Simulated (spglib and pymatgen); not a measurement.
```cif
data_Ag8Ge4In8Se24
_chemical_formula_sum 'In8 Ag8 Ge4 Se24'
_space_group_name_H-M_alt 'Cc'
_space_group_IT_number 9
_space_group_name_Hall 'C -2yc'
_cell_length_a 13.00829
_cell_length_b 7.68468
_cell_length_c 12.94660
_cell_angle_alpha 90.000
_cell_angle_beta 109.412
_cell_angle_gamma 90.000
loop_
_atom_site_label
_atom_site_type_symbol
_atom_site_symmetry_multiplicity
_atom_site_Wyckoff_symbol
_atom_site_fract_x
_atom_site_fract_y
_atom_site_fract_z
_atom_site_occupancy
In1 In 4 a 0.09070 0.59230 0.43570 1
In2 In 4 a 0.26950 0.56430 0.23790 1
Ag1 Ag 4 a 0.10910 0.09200 0.24460 1
Ag2 Ag 4 a 0.40650 0.20850 0.08120 1
Ge1 Ge 4 a 0.33680 0.26620 0.49470 1
Se1 Se 4 a 0.14470 0.25460 0.44650 1
Se2 Se 4 a 0.09730 0.74050 0.25180 1
Se3 Se 4 a 0.41270 0.51260 0.43800 1
Se4 Se 4 a 0.41280 0.23840 0.68750 1
Se5 Se 4 a 0.21710 0.26980 0.12430 1
Se6 Se 4 a 0.38490 0.01460 0.41300 1
```

Q: How many optical modes are there at Γ, of which symmetry, and which show in IR and Raman spectra?

A: Point group m, 22 atoms in the primitive cell, 66 modes. Γ = 33A' + 33A''. Acoustic: 2A' + A''. IR active: 31A' + 32A''. Raman active: 31A' + 32A''. Silent: none. (Labels as in phonopy's character tables, standard setting.)

Structure: Materials Project mp-505607, relaxed with DFT. (spglib and pymatgen; tolerance 0.01 Å.)
